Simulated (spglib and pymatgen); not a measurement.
# ScTlTe₂: a form to analyse

A powder of ScTlTe$_{2}$ is trigonal.

Simulated powder pattern, Cu Kα, λ = 1.54184 Å (kinematic, ideal powder, no thermal factors, no anomalous dispersion; the 18 strongest lines at most, above 1 %, up to 2θ = 90°):

```tsv
2θ (°)	I/Imax (%)
10.96	7.5
24.33	20
28.26	100
30.39	27
33.29	12
38.41	35
42.29	36
51.65	19
52.97	6.0
54.86	17
55.20	11
58.45	10
63.39	11
68.89	16
70.88	5.4
74.76	9.9
77.34	6.1
87.12	6.3
```

Question: What lattice and cell parameters give these lines?

Answer: Centring R, a = b = 4.2738 Å, c = 24.2195 Å, α = β = 90.00°, γ = 120.00°. Lines: 10.96° (0003), 24.33° (1 0 -1 1), 28.26° (1 0 -1 4), 30.39° (0 1 -1 5), 33.29° (0009), 38.41° (0 1 -1 8), 42.29° (1 1 -2 0), 51.65° (0 2 -2 4), 52.97° (2 0 -2 5), 54.86° (1 1 -2 9), 55.20° (1 0 -1 13), 58.45° (2 0 -2 8), 63.39° (1 1 -2 12), 68.89° (2 1 -3 4), 70.88° (0 1 -1 17), 74.76° (1 2 -3 8), 77.34° (3 0 -3 0), 87.12° (2 1 -3 13). The structure behind the pattern has space group R-3m, hexagonal axes (No. 166); the lines alone need not fix it.

Structure: Materials Project mp-13314, relaxed with DFT. Analysis: spglib and pymatgen, 0.01 Å.
